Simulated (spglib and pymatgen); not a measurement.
```cif
data_Zn2Zr4
_chemical_formula_sum 'Zr4 Zn2'
_space_group_name_H-M_alt 'I4/mmm'
_space_group_IT_number 139
_space_group_name_Hall '-I 4 2'
_cell_length_a 3.28730
_cell_length_b 3.28730
_cell_length_c 11.33951
_cell_angle_alpha 90.000
_cell_angle_beta 90.000
_cell_angle_gamma 90.000
loop_
_atom_site_label
_atom_site_type_symbol
_atom_site_symmetry_multiplicity
_atom_site_Wyckoff_symbol
_atom_site_fract_x
_atom_site_fract_y
_atom_site_fract_z
_atom_site_occupancy
Zr1 Zr 4 e 0.00000 0.00000 0.34386 1
Zn1 Zn 2 a 0.00000 0.00000 0.00000 1
```

Task: Compute the powder pattern for Mo Kα radiation (λ = 0.71073 Å).

Result: Simulated powder pattern, Mo Kα, λ = 0.71073 Å (kinematic, ideal powder, no thermal factors, no anomalous dispersion; the 30 strongest lines at most, above 1 %, up to 2θ = 45°):

```csv
2θ (°),I/Imax (%),hkl
12.93,2.8,(101)
14.40,2.0,(004)
16.47,100,(103)
17.59,43,(110)
21.68,11,(006)
22.81,2.3,(114)
24.97,16,(200)
28.05,20,(116)
28.31,2.4,(107)
28.95,1.2,(204)
30.06,35,(213)
33.30,11,(206)
35.16,8.2,(109)
35.61,5.2,(220)
38.10,2.0,(217)
39.47,7.1,(303)
39.98,7.0,(310)
40.81,1.2,(1 1 10)
42.07,5.2,(226)
43.61,7.8,(219)
```

Coordinates from mp-1018105 of the Materials Project (computed, not measured). Worked out with spglib and pymatgen to 0.01 Å.
